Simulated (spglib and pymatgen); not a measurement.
The cell below is in an arbitrary setting: basis, origin, orientation and order of atoms are not standard.

```cif
data_Pd2Ti2
_chemical_formula_sum 'Pd2 Ti2'
_space_group_name_H-M_alt 'P 1'
_space_group_IT_number 1
_cell_length_a 4.49126
_cell_length_b 4.49126
_cell_length_c 4.49126
_cell_angle_alpha 60.000
_cell_angle_beta 60.000
_cell_angle_gamma 90.000
loop_
_space_group_symop_operation_xyz
  'x, y, z'
loop_
_atom_site_label
_atom_site_type_symbol
_atom_site_fract_x
_atom_site_fract_y
_atom_site_fract_z
_atom_site_occupancy
Pd1 Pd 0.66482 0.23600 0.01503 1
Pd2 Pd 0.16482 0.73600 0.01503 1
Ti1 Ti 0.91482 0.98600 0.51503 1
Ti2 Ti 0.41482 0.48600 0.51503 1
```

Problem. Find the space group, the conventional cell and the occupied Wyckoff positions.

Solution. Cubic, point group m-3m, Pearson symbol cP2, CsCl type structure; the primitive cell holds 2 atoms. Sites, in one of the equivalent choices of origin:

Space group Pm-3m (No. 221); a = 3.1758 Å, b = 3.1758 Å, c = 3.1758 Å, α = 90.00°, β = 90.00°, γ = 90.00°

```csv
atom,site,symmetry,x,y,z
Ti,1b,m-3m,0.5000,0.5000,0.5000
Pd,1a,m-3m,0.0000,0.0000,0.0000
```

The structure is the DFT-relaxed one (GGA, GGA+U or r2SCAN) of Materials Project entry mp-11546. Analysis: spglib and pymatgen, 0.01 Å.
